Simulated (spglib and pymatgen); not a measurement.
Space group P-1 (No. 2); a = 6.9448 Å, b = 7.3162 Å, c = 11.1005 Å, α = 105.62°, β = 107.29°, γ = 92.74°

| atom | site | symmetry | x | y | z |
|---|---|---|---|---|---|
| Tb | 2i | 1 | 0.6440 | 0.1221 | 0.7305 |
| Tb | 2i | 1 | 0.6074 | 0.3490 | 0.2314 |
| Mo | 2i | 1 | 0.2659 | 0.1862 | 0.8661 |
| Mo | 2i | 1 | 0.2248 | 0.4082 | 0.3703 |
| Br | 2i | 1 | 0.7412 | 0.0146 | 0.4829 |
| Br | 2i | 1 | 0.8050 | 0.2835 | 0.0189 |
| O | 2i | 1 | 0.3300 | 0.2720 | 0.0408 |
| O | 2i | 1 | 0.0030 | 0.8657 | 0.2066 |
| O | 2i | 1 | 0.6251 | 0.6505 | 0.2020 |
| O | 2i | 1 | 0.6070 | 0.0208 | 0.1816 |
| O | 2i | 1 | 0.0436 | 0.6438 | 0.6751 |
| O | 2i | 1 | 0.2920 | 0.5822 | 0.2974 |
| O | 2i | 1 | 0.3247 | 0.4937 | 0.5465 |
| O | 2i | 1 | 0.3426 | 0.2039 | 0.2991 |

### Question
Do the factor-group analysis of the Γ-point phonons.

### Answer
Point group -1, 28 atoms in the primitive cell, 84 modes. Γ = 42Ag + 42Au. Acoustic: 3Au. IR active: 39Au. Raman active: 42Ag. Silent: none. (Labels as in phonopy's character tables, standard setting.)

Structure: Materials Project mp-1193567, relaxed with DFT. Worked out with spglib and pymatgen to 0.01 Å.
